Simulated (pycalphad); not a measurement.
Source of the numbers: pycalphad with the COST 507 light-alloy database (1999); pressure 1 atm. These are 1990s assessments: newer ones move some temperatures and phases. Diffusion is slow at the low end, where real alloys seldom reach equilibrium.

Molar enthalpy of Ti-25.74Mn (wt.%) in equilibrium (SER reference):

```tsv
T (K)	H (kJ/mol)	phases
2150	76.59	liquid
2075	73.09	liquid
2000	69.59	liquid
1925	66.09	liquid
1850	62.60	liquid
1775	59.14	liquid
1700	55.74	liquid
1625	51.82	liquid + bcc
1550	43.90	bcc + liquid
1475	37.61	bcc
1400	35.03	bcc
1325	32.50	bcc
1250	30.02	bcc
1175	27.59	bcc
1100	25.14	bcc + ALPHA_TIMN
1025	22.62	bcc + ALPHA_TIMN
950	20.16	bcc + ALPHA_TIMN
875	17.76	bcc + ALPHA_TIMN
800	11.96	hcp + ALPHA_TIMN
725	9.57	hcp + ALPHA_TIMN
650	7.24	hcp + ALPHA_TIMN
575	4.99	hcp + ALPHA_TIMN
500	2.81	hcp + ALPHA_TIMN
```

Cooling from 1700 K to 1475 K, across the freezing range, releases 18.1 kJ/mol, or 366 J/g. The slope is 45 J/(mol K) in the liquid and 34 J/(mol K) just below the solidus, where it includes any heat of precipitation. Liquidus 1634 K, solidus 1504 K. Changes were sought between steps of 75 K, so a narrower field can be missed.

Database names, with the compositions (at.%) that they take in these runs: ALPHA_TIMN: Ti 50 Mn 50.
